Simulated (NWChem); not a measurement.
Isomers of C$_{3}$H$_{4}$N$_{2}$, each optimised at PBE0/def2-SVP with NWChem, gas phase unless a solvent is named. Flexible species stand in one conformer each, which need not be the lowest.  Relative energies count from the lowest isomer at each level and are electronic, without zero-point energy, on those geometries.

A: c1cn[nH]c1
B: C/C=N/C#N
C: N1CN=CC=1
D: c1c[nH]cn1

```json
[
 {"quantity": "relative energy, B3LYP/def2-TZVP (kcal/mol)", "A": "10.6", "B": "17.3", "C": "18.0", "D": "0.0"},
 {"quantity": "relative energy, Hartree-Fock/def2-TZVP (kcal/mol)", "A": "13.3", "B": "11.7", "C": "14.8", "D": "0.0"},
 {"quantity": "relative energy, PBE0/def2-TZVP (kcal/mol)", "A": "10.2", "B": "25.5", "C": "19.5", "D": "0.0"},
 {"quantity": "SMD solvation free energy in water, PBE0/def2-SVP (kcal/mol)", "A": "-6.2", "B": "-4.9", "C": "-12.5", "D": "-8.6"},
 {"quantity": "SMD solvation free energy in toluene, PBE0/def2-SVP (kcal/mol)", "A": "-5.1", "B": "-7.8", "C": "-5.4", "D": "-8.6"}
]
```
